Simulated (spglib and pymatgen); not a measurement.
```yaml
crystal:
  lattice:
    - [0.00000, 7.06602, 7.06602]
    - [7.06602, 0.00000, 7.06602]
    - [7.06602, 7.06602, 0.00000]
  atoms:
    - { symbol: Nd, position: [0.14960, 0.55120, 0.14960] }
    - { symbol: Nd, position: [0.14960, 0.14960, 0.55120] }
    - { symbol: Nd, position: [0.14960, 0.14960, 0.14960] }
    - { symbol: Nd, position: [0.55120, 0.14960, 0.14960] }
    - { symbol: Nd, position: [0.30806, 0.69194, 0.69194] }
    - { symbol: Nd, position: [0.30806, 0.30806, 0.69194] }
    - { symbol: Nd, position: [0.69194, 0.30806, 0.30806] }
    - { symbol: Nd, position: [0.69194, 0.69194, 0.30806] }
    - { symbol: Nd, position: [0.69194, 0.30806, 0.69194] }
    - { symbol: Nd, position: [0.30806, 0.69194, 0.30806] }
    - { symbol: Nd, position: [0.93640, 0.56360, 0.56360] }
    - { symbol: Nd, position: [0.93640, 0.93640, 0.56360] }
    - { symbol: Nd, position: [0.56360, 0.93640, 0.93640] }
    - { symbol: Nd, position: [0.56360, 0.56360, 0.93640] }
    - { symbol: Nd, position: [0.56360, 0.93640, 0.56360] }
    - { symbol: Nd, position: [0.93640, 0.56360, 0.93640] }
    - { symbol: Cd, position: [0.92001, 0.23997, 0.92001] }
    - { symbol: Cd, position: [0.92001, 0.92001, 0.23997] }
    - { symbol: Cd, position: [0.92001, 0.92001, 0.92001] }
    - { symbol: Cd, position: [0.23997, 0.92001, 0.92001] }
    - { symbol: Pt, position: [0.35698, 0.92906, 0.35698] }
    - { symbol: Pt, position: [0.35698, 0.35698, 0.92906] }
    - { symbol: Pt, position: [0.35698, 0.35698, 0.35698] }
    - { symbol: Pt, position: [0.92906, 0.35698, 0.35698] }
```

### Question
Convert this structure to an XYZ file.

### Answer

```xyz
24
Lattice="0.0000 7.0660 7.0660 7.0660 0.0000 7.0660 7.0660 7.0660 0.0000" Properties=species:S:1:pos:R:3 pbc="T T T"
Nd     4.9519     2.1142     4.9519
Nd     4.9519     4.9519     2.1142
Nd     2.1142     2.1142     2.1142
Nd     2.1142     4.9519     4.9519
Nd     9.7785     7.0660     7.0660
Nd     7.0660     7.0660     4.3535
Nd     4.3535     7.0660     7.0660
Nd     7.0660     7.0660     9.7785
Nd     7.0660     9.7785     7.0660
Nd     7.0660     4.3535     7.0660
Nd     7.9648    10.5990    10.5990
Nd    10.5990    10.5990    13.2332
Nd    13.2332    10.5990    10.5990
Nd    10.5990    10.5990     7.9648
Nd    10.5990     7.9648    10.5990
Nd    10.5990    13.2332    10.5990
Cd     8.1964    13.0016     8.1964
Cd     8.1964     8.1964    13.0016
Cd    13.0016    13.0016    13.0016
Cd    13.0016     8.1964     8.1964
Pt     9.0872     5.0449     9.0872
Pt     9.0872     9.0872     5.0449
Pt     5.0449     5.0449     5.0449
Pt     5.0449     9.0872     9.0872
```

Coordinates from mp-1209989 of the Materials Project (computed, not measured). Analysis: spglib and pymatgen, 0.01 Å.
